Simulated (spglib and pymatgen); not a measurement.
Simulated powder pattern, Cu Kα1, λ = 1.54056 Å (kinematic, ideal powder, no thermal factors, no anomalous dispersion; the 14 strongest lines at most, above 1 %, up to 2θ = 90°):

```tsv
2θ (°)	I/Imax (%)
21.77	21
21.82	10
30.93	25
31.01	100
31.02	24
44.38	27
44.48	14
55.07	20
55.16	11
55.18	23
55.22	11
64.64	16
73.35	8.6
73.50	9.1
```

### Question
To which candidate does the pattern belong?
A. SrZrO3, Cmcm (No. 63), a = 8.1781 Å, b = 8.2686 Å, c = 8.2527 Å, α = β = γ = 90.00°
B. SrH2O2, Pnma (No. 62), a = 9.8384 Å, b = 3.9130 Å, c = 6.0106 Å, α = β = γ = 90.00°
C. SrHfO3, Cmcm (No. 63), a = 8.1114 Å, b = 8.2005 Å, c = 8.1593 Å, α = β = γ = 90.00°
D. SrHfO3, Pnma (No. 62), a = 5.7770 Å, b = 8.1407 Å, c = 5.7605 Å, α = β = γ = 90.00°

### Answer
D, SrHfO3, Pnma (No. 62), a = 5.7770 Å, b = 8.1407 Å, c = 5.7605 Å, α = β = γ = 90.00°

Other candidates: SrH2O2, DFT-relaxed, Materials Project mp-27425; SrHfO3, DFT-relaxed, Materials Project mp-4673; SrZrO3, DFT-relaxed, Materials Project mp-3626.

Coordinates from mp-3378 of the Materials Project (computed, not measured). (spglib and pymatgen; tolerance 0.01 Å.)
